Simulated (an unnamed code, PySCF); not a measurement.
Gas-phase reaction in SMILES: F[Si](F)(F)Cl → F[Si](F)F + Cl atom (the Cl-Si bond at the site shown breaks; other sites are not compared here)
Structures are relaxed separately at B3LYP-D3(BJ)/def2-TZVP in the unnamed code. Frequencies are from the unnamed code or PySCF.

Quantity: bond dissociation energy (enthalpy at 298 K, with B3LYP-D3(BJ) rigid-rotor harmonic-oscillator terms), in kcal/mol. Valence correlation only, unless marked. Open shells are spin-unrestricted. No spin-orbit coupling. Non-relativistic. CBS(X,Y): correlation extrapolated as X^-3; Hartree-Fock from the larger set. The bracket is a focal-point correction in the basis named.

RI-MP2/CBS(cc-pV(T+d)Z,cc-pV(Q+d)Z)+[CCSD(T)-MP2]/cc-pV(T+d)Z (unnamed code) gives 119.9 kcal/mol.

### Question
Another calculation gave 110.3 kcal/mol. Which level was it?
(A) B97M-V/def2-TZVPD (unnamed code)
(B) LC-wPBE/def2-TZVPD (unnamed code)
(C) B3LYP/def2-TZVPD (unnamed code)
(D) PBE-QIDH/def2-TZVPD (unnamed code)

### Answer
C, B3LYP/def2-TZVPD (unnamed code). The others give 117.8 (PBE-QIDH), 113.0 (LC-wPBE), 121.1 (B97M-V) kcal/mol.
